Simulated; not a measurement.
Mean bond length (Å) of eight boron compounds: PBE-D3(BJ) beside B3LYP-D3(BJ), computed with an electronic-structure code for isolated molecules in the bases named; differences from unrounded values. The eight are the first of their class met in an unordered collection, after screening for sound electronic states; none was chosen by its value. Each level has its own optimised geometry.

| molecule | basis | B3LYP-D3(BJ) |
|---|---|---|
| C₂H₃BF₂O, SMILES FB1OC[C@H]1F | def2-SVP | 1.330 |
| C4H4BF, SMILES FB1C=CC=C1 | def2-SVP | 1.307 |
| C2H7BO3, SMILES COB(O)CO | def2-SVP | 1.218 |
| C3H5BO2, SMILES OB1C=COC1 | def2-SVP | 1.273 |
| B(All)(Cl)(OH) (C₃H₆BClO), SMILES C=CCB(O)Cl | def2-SVP | 1.274 |
| C3H5BFNO, SMILES C/N=C/B(F)C=O | def2-SVP | 1.271 |
| B(OH)(SeH)2 (BH₃OSe₂), SMILES B([SeH])([SeH])O | def2-SVP | 1.535 |
| C3H7BO2, SMILES C1(CB(C1)O)O | def2-SVP | 1.269 |

Question: Estimate the PBE-D3(BJ) values and say how PBE-D3(BJ) differs from B3LYP-D3(BJ) over the set. (Estimate from the structure and the level; the computed values follow.)

Answer: 
| molecule | PBE-D3(BJ) | difference |
|---|---|---|
| C₂H₃BF₂O, SMILES FB1OC[C@H]1F | 1.337 | 0.007 |
| C4H4BF, SMILES FB1C=CC=C1 | 1.314 | 0.007 |
| C2H7BO3, SMILES COB(O)CO | 1.227 | 0.008 |
| C3H5BO2, SMILES OB1C=COC1 | 1.280 | 0.007 |
| B(All)(Cl)(OH) (C₃H₆BClO), SMILES C=CCB(O)Cl | 1.281 | 0.007 |
| C3H5BFNO, SMILES C/N=C/B(F)C=O | 1.279 | 0.008 |
| B(OH)(SeH)2 (BH₃OSe₂), SMILES B([SeH])([SeH])O | 1.542 | 0.007 |
| C3H7BO2, SMILES C1(CB(C1)O)O | 1.275 | 0.006 |
PBE-D3(BJ) lies below B3LYP-D3(BJ) in 0 and above it in 8 of the eight; the mean signed difference is 0.007 and the largest 0.008 Å.
